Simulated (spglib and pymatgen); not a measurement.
Film: K3Co2F7, I4/mmm (No. 139), a = b = 4.0669 Å, c = 20.8251 Å, α = β = γ = 90.00°.

Substrate: ZnO, P6₃mc (No. 186), a = b = 3.2373 Å, c = 5.2221 Å, α = β = 90.00°, γ = 120.00°; face (001).

**Question.** How well do low-index faces of K3Co2F7 match ZnO (001)? Give a small common cell within about 3 % in length and 1 % in angle.

**Answer.** This is not unique; one that fits is lattice matching after Zur and McGill, cells up to 250 Å², about 3 % in length and 1 % in angle, strain as put on the film; geometry alone, chemistry at the interface ignored.

```csv
film face,film meshes,substrate meshes,area (Å²),side 1 (Å),side 2 (Å),angle (°),strain 1 (%),strain 2 (%)
(001),5,9,81.7,5.61,14.84,79.1,-2.5,+1.2
(100),none,–,–,–,–,–,–,–
(110),3,19,172.5,5.61,30.88,84.8,-2.5,-1.6
(101),none,–,–,–,–,–,–,–
```

ZnO: The structure is the DFT-relaxed one (GGA, GGA+U or r2SCAN) of Materials Project entry mp-2133.

Coordinates from mp-555101 of the Materials Project (computed, not measured). Worked out with spglib and pymatgen to 0.01 Å.
